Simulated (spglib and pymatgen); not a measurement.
```cif
data_As2Ba2F2Zn2
_chemical_formula_sum 'Ba2 Zn2 As2 F2'
_space_group_name_H-M_alt 'P4/nmm :1'
_space_group_IT_number 129
_space_group_name_Hall 'P 4ab 2ab -1ab'
_cell_length_a 4.29923
_cell_length_b 4.29923
_cell_length_c 9.62169
_cell_angle_alpha 90.000
_cell_angle_beta 90.000
_cell_angle_gamma 90.000
loop_
_space_group_symop_operation_xyz
  'x, y, z'
  '-y+1/2, x+1/2, z'
  '-x, -y, z'
  'y+1/2, -x+1/2, z'
  'x+1/2, -y+1/2, -z'
  '-y, -x, -z'
  '-x+1/2, y+1/2, -z'
  'y, x, -z'
  '-x+1/2, -y+1/2, -z'
  'y, -x, -z'
  'x+1/2, y+1/2, -z'
  '-y, x, -z'
  '-x, y, z'
  'y+1/2, x+1/2, z'
  'x, -y, z'
  '-y+1/2, -x+1/2, z'
loop_
_atom_site_label
_atom_site_type_symbol
_atom_site_symmetry_multiplicity
_atom_site_Wyckoff_symbol
_atom_site_fract_x
_atom_site_fract_y
_atom_site_fract_z
_atom_site_occupancy
Ba1 Ba 2 c 0.50000 0.00000 0.16451 1
Zn1 Zn 2 b 0.50000 0.50000 0.50000 1
As1 As 2 c 0.00000 0.50000 0.34339 1
F1 F 2 a 0.00000 0.00000 0.00000 1
```

Task: Describe the stacking of atomic layers parallel to (101) and the surface mesh of an ideal cut.

Result: Surface mesh 4.299 Å × 10.539 Å, angle 90.0°, area 45.31 Å². The stacking repeats (up to a lateral shift) every 3.925 Å. Layers (atoms within 0.1 Å grouped), per mesh:

| layer | height (Å) | atoms | formal charge | gap to next (Å) |
|---|---|---|---|---|
| 1 | 0.00 | As | -3 | 0.61 |
| 2 | 0.61 | F Zn | +1 | 0.65 |
| 3 | 1.26 | Ba | +2 | 0.67 |
| 4 | 1.93 | Ba | +2 | 0.65 |
| 5 | 2.58 | Zn F | +1 | 0.61 |
| 6 | 3.19 | As | -3 | 0.73 |

With formal charges Ba +2, Zn +2, As -3, F -1: the layers are charged, but a repeat unit that starts at layer 1 has no dipole, Tasker type II (non-polar for that cut).

Coordinates from mp-1079320 of the Materials Project (computed, not measured). (spglib and pymatgen; tolerance 0.01 Å.)
